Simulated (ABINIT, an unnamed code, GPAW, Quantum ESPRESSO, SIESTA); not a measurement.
## Code comparison for BW2 (P1, 6 atoms in the cell)

Self-consistent single point.

```
CELL_PARAMETERS angstrom
     -2.78358     2.78358     2.38294
      2.78358    -2.78358     2.38294
      2.78358     2.78358    -2.38294
ATOMIC_POSITIONS crystal
  B  0.23955 0.25602 0.99377
  B  0.74808 0.75957 0.99575
  W  0.68330 0.84088 0.54025
  W  0.34963 0.16450 0.50991
  W  0.81435 0.30987 0.12754
  W  0.16510 0.66916 0.83278
```

Shared settings, as the unnamed code writes them: kpoints.mp_grid.grid = 3 3 3; scf.occupations.method = gaussian; scf.occupations.width = 0.01 Ry. Potentials and cutoffs stand in the table.

```csv
code,model,pressure (GPa),largest force (eV/Å),cutoff
unnamed code,"LDA (PW92), default PAW files made with PBE",-6.90,4.286,30.9 Ry
ABINIT,"LDA (PW92), norm-conserving pseudopotentials (PseudoDojo nc-sr-04 LDA standard)",-7.61,4.260,76 Ry
GPAW,"LDA (Perdew-Wang 92), GPAW PAW datasets LDA (gpaw-data 1.0.1)",–,4.225,950 eV
Quantum ESPRESSO,"LDA (PZ), GBRV 1.5 ultrasoft (LDA) pseudopotentials",-9.17,4.345,40 Ry
SIESTA,"LDA PW92, numerical atomic orbitals DZP, PseudoDojo LDA standard norm-conserving potentials (rewritten from UPF to PSML)",-6.08,4.595,grid 350 Ry
```

Size of the force on each atom (eV/Å): Sizes of forces hide their directions.

```
code                 B1     B2     W3     W4     W5     W6
----------------  -----  -----  -----  -----  -----  -----
unnamed           1.529  1.834  4.286  2.101  3.491  0.409
ABINIT            1.527  1.832  4.260  2.076  3.459  0.407
GPAW              1.504  1.803  4.225  2.068  3.416  0.385
Quantum ESPRESSO  1.547  1.860  4.345  2.122  3.551  0.421
SIESTA            1.540  1.873  4.595  2.196  4.030  0.568
```

A dash marks a value that a program does not give, or that is left out as unsure.

On the unnamed code's run: spin-orbit coupling is off. Spin polarisation is off.

The spread over the programs that give each value: pressure within 3.09 GPa; largest force within 0.370 eV/Å.

SIESTA uses small atom-centred bases, whose incompleteness enters pressures, forces and empty levels differently from a plane-wave cutoff. The unnamed code's pressure is given at a fixed set of plane waves, as the other plane-wave codes print theirs; with its correction for the finite basis it is -6.80 GPa. The pressure of GPAW is left out: its cutoff lies under the one at which its stress was checked. The same LDA comes in different parametrisations, which differ slightly. In the pressure, Quantum ESPRESSO (by 1.56) and SIESTA (by 1.53) lie more than 1 GPa from the median of the plane-wave programs. In the force vectors, SIESTA (by 0.557) lies more than 0.08 eV/Å from the median of the plane-wave programs.

On the base mesh (4 4 4) the same programs gave: the unnamed code pressure -5.64 GPa; Quantum ESPRESSO pressure -7.92 GPa; ABINIT pressure -6.35 GPa; SIESTA pressure -4.92 GPa.

The values differ from the base mesh's, so the mesh still matters here: the table compares the programs at equal settings.

The starting cell comes from a database of computed structures (which also holds hypothetical and non-ambient phases and stackings), without a prior relaxation at this level. Its atoms were displaced at random from the sites of space group no. 140.

Left out of this page: CP2K (on another mesh).

Keys are those of the unnamed code.
